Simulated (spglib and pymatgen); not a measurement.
Space group P3m1 (No. 156); a = 4.076 Å, b = 4.076 Å, c = 9.823 Å, α = 90.00°, β = 90.00°, γ = 120.00°

```tsv
atom	site	symmetry	x	y	z
Al	1a	3m.	0.0000	0.0000	0.1885
Al	1a	3m.	0.0000	0.0000	0.6724
Al	1b	3m.	0.3333	0.6667	0.3292
Al	1b	3m.	0.3333	0.6667	0.8232
Al	1c	3m.	0.6667	0.3333	0.0046
Al	1c	3m.	0.6667	0.3333	0.4733
Co	1a	3m.	0.0000	0.0000	0.4303
Cu	1a	3m.	0.0000	0.0000	0.9261
Cu	1b	3m.	0.3333	0.6667	0.0761
Cu	1b	3m.	0.3333	0.6667	0.5762
```

Task: Describe the stacking of atomic layers parallel to (001) and the surface mesh of an ideal cut.

Result: Surface mesh 4.076 Å × 4.076 Å, angle 120.0°, area 14.39 Å². The stacking repeats (up to a lateral shift) every 9.823 Å. Layers (atoms within 0.1 Å grouped), per mesh:

```tsv
layer	height (Å)	atoms	gap to next (Å)
1	0.00	Al	1.01
2	1.01	Cu	0.77
3	1.78	Al	0.70
4	2.48	Cu	1.10
5	3.59	Al	1.38
6	4.97	Al	0.99
7	5.96	Co	0.42
8	6.39	Al	1.01
9	7.40	Cu	0.95
10	8.34	Al	1.48
```

Coordinates from mp-1228194 of the Materials Project (computed, not measured). Worked out with spglib and pymatgen to 0.01 Å.
